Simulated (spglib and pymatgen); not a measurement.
Simulated powder pattern, Co Kα, λ = 1.79026 Å (kinematic, ideal powder, no thermal factors, no anomalous dispersion; the 14 strongest lines at most, above 1 %, up to 2θ = 90°):

| 2θ (°) | I/Imax (%) |
|---|---|
| 28.47 | 18 |
| 32.99 | 9.9 |
| 33.86 | 37 |
| 44.12 | 100 |
| 44.80 | 69 |
| 47.99 | 47 |
| 50.41 | 20 |
| 56.75 | 49 |
| 62.11 | 11 |
| 71.23 | 12 |
| 72.15 | 6.8 |
| 81.16 | 13 |
| 86.29 | 21 |
| 87.73 | 28 |

To which candidate does the pattern belong?
(A) Ti2InC, P6₃/mmc (No. 194), a = b = 3.1356 Å, c = 14.1305 Å, α = β = 90.00°, γ = 120.00°
(B) PrIn5Rh, P4/mmm (No. 123), a = b = 4.6821 Å, c = 7.5911 Å, α = β = γ = 90.00°
(C) TmIn5Rh, P4/mmm (No. 123), a = b = 4.6235 Å, c = 7.3787 Å, α = β = γ = 90.00°
(D) Ti3In3Rh2, P-62m (No. 189), a = b = 7.2815 Å, c = 3.0742 Å, α = β = 90.00°, γ = 120.00°

D, Ti3In3Rh2, P-62m (No. 189), a = b = 7.2815 Å, c = 3.0742 Å, α = β = 90.00°, γ = 120.00°

Other candidates: PrIn5Rh, DFT-relaxed, Materials Project mp-1025283; TmIn5Rh, DFT-relaxed, Materials Project mp-1206161; Ti2InC, DFT-relaxed, Materials Project mp-20315.

Structure: Materials Project mp-11073, relaxed with DFT. By spglib and pymatgen, symprec 0.01 Å.
